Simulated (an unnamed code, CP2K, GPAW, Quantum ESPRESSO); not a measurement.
**Li₃Au (P1, 4 atoms in the cell) computed with different codes at matched settings**

Self-consistent single point, at a second geometry (lattice scaled by 0.98). First geometry:

```xyz
4
Lattice="-2.0261 2.0261 3.8011 2.0261 -2.0261 3.8011 2.0261 2.0261 -3.8011" Properties=species:S:1:pos:R:3 pbc="T T T"
Li    -0.0072     1.9831     1.9480
Li     2.0335     0.0411     1.8357
Li    -0.0685     0.0323     3.8271
Au     0.0682    -0.0305    -0.0087
```

Shared settings, as the unnamed code writes them: kpoints.mp_grid.grid = 7 7 8; scf.occupations.method = gaussian; scf.occupations.width = 0.1 eV. Potentials and cutoffs stand in the table.

| code | model | ΔF from the first geometry (meV/atom) | pressure (GPa) | largest force (eV/Å) | cutoff |
|---|---|---|---|---|---|
| GPAW | PBEsol, GPAW PAW datasets PBEsol (made by gpaw-setup) | 1.0 | 1.35 | 0.314 | 550 eV |
| CP2K | PBEsol, GPW, DZVP-MOLOPT-SR-GTH basis, GTH-PBE potentials (GTH_POTENTIALS) | 6.9 | 2.49 | 0.343 | grid 500 Ry |
| unnamed code | PBEsol, PAW files made with PBE | -0.3 | 1.10 | 0.305 | default |
| Quantum ESPRESSO | PBEsol, GBRV 1.5 ultrasoft (PBESOL) pseudopotentials | -0.3 | 1.10 | 0.306 | 40 Ry |

Size of the force on each atom (eV/Å): Sizes of forces hide their directions.

| code | Li1 | Li2 | Li3 | Au4 |
|---|---|---|---|---|
| GPAW | 0.220 | 0.265 | 0.236 | 0.314 |
| CP2K | 0.241 | 0.291 | 0.262 | 0.343 |
| unnamed code | 0.216 | 0.261 | 0.230 | 0.305 |
| Quantum ESPRESSO | 0.217 | 0.260 | 0.234 | 0.306 |

On the unnamed code's run: spin-orbit coupling is off.

The spread over the programs that give each value: ΔF from the first geometry within 7.2 meV/atom; pressure within 1.39 GPa; largest force within 0.038 eV/Å.

CP2K uses small atom-centred bases, whose incompleteness enters pressures, forces and empty levels differently from a plane-wave cutoff. The unnamed code's pressure is given at a fixed set of plane waves, as the other plane-wave codes print theirs. In the pressure, CP2K (by 1.38) lies more than 1 GPa from the median of the plane-wave programs.

The starting cell comes from a database of computed structures (which also holds hypothetical and non-ambient phases and stackings), without a prior relaxation at this level. Its atoms were displaced at random from the sites of space group no. 139. For this run, on top of that: lattice scaled by 0.98.

Keys are those of the unnamed code.
